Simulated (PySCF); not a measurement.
Gas-phase reaction: vinylsilane + 2 H → ethylsilane

Energies from PySCF (xtb for GFN2), thermal terms from the rigid-rotor harmonic-oscillator model, ideal gas at 1 bar. † marks an energy on the PBE0/def2-TZVP geometry and frequencies; other levels use their own. CCSD(T) freezes the core. 6-31G* has spherical d functions here. Open shells (unrestricted): H (multiplicity 2); the rest are closed-shell singlets. GFN2 has no spin-polarisation term. B3LYP is the form with VWN-RPA correlation. CCSD(T) isn't extrapolated to the basis-set limit.

| level | ΔH°(298 K), kJ |
|---|---|
| B3LYP/6-31G* | -569 |
| CCSD(T)/def2-SVP† | -547 |
| GFN2-xTB | -667 |
| PBE/def2-TZVP† | -547 |
| PBE0/def2-QZVP† | [?] |
| LDA/def2-TZVP† | [?] |
| ωB97X-V/def2-TZVP† | [?] |

Task: What belongs in the gaps?

Result: 
- PBE0/def2-QZVP†, ΔH°(298 K), kJ: -560
- LDA/def2-TZVP†, ΔH°(298 K), kJ: -617
- ωB97X-V/def2-TZVP†, ΔH°(298 K), kJ: -570
